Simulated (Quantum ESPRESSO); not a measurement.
Field gradients of YOF from a PBE PAW density (pw.x of a modified build of Quantum ESPRESSO, JTH datasets) with the all-electron reconstruction of Petrilli and co-workers, 22.5 Ha, k-mesh 7×7×7 through Γ:

```
CELL_PARAMETERS angstrom
      1.89785     1.09573     6.29663
     -1.89785     1.09573     6.29663
      0.00000    -2.19145     6.29663
ATOMIC_POSITIONS crystal
  Y  0.74157 0.74157 0.74157
  Y  0.25843 0.25843 0.25843
  O  0.61905 0.61905 0.61905
  O  0.38095 0.38095 0.38095
  F  0.13052 0.13052 0.13052
  F  0.86948 0.86948 0.86948
```
The cell was made here from a computed Materials Project entry: O3 and its equivalents moved by 0.04 Å along (0.00, 0.00, -1.00), space group kept. The parent is YOF in R-3m; whether this form has been observed was not checked. Stability against distortions was not tested. The run has no spin polarisation.

Vzz is the sum of three terms, each taken along its main axis: the smooth valence density, the ions (nucleus and frozen core) with the augmentation charges of all other spheres, and the all-electron minus smooth density in the atom's own sphere. The split hangs on the datasets.  Cores are frozen. Against all-electron runs on small test molecules, this scheme's |Vzz| missed by −2 to +6 % on O, −6 to +4 % (−29 % in KF) on F. Y had no test against all-electron runs.

```json
[
 {"site": "Y (atoms 1, 2)", "smooth valence density": "0.013", "ions and other spheres": "-0.013", "own sphere": "[?]", "Vzz (a.u.)": "[?]"},
 {"site": "O (atoms 3, 4)", "smooth valence density": "0.073", "ions and other spheres": "-0.084", "own sphere": "[?]", "Vzz (a.u.)": "[?]"},
 {"site": "F (atoms 5, 6)", "smooth valence density": "-0.035", "ions and other spheres": "0.059", "own sphere": "[?]", "Vzz (a.u.)": "[?]"}
]
```

### Question
Fill in the missing entries.

### Answer

- Y (atoms 1, 2), own sphere: 0.295
- Y (atoms 1, 2), Vzz (a.u.): 0.295
- O (atoms 3, 4), own sphere: -0.023
- O (atoms 3, 4), Vzz (a.u.): -0.034
- F (atoms 5, 6), own sphere: 0.114
- F (atoms 5, 6), Vzz (a.u.): 0.138
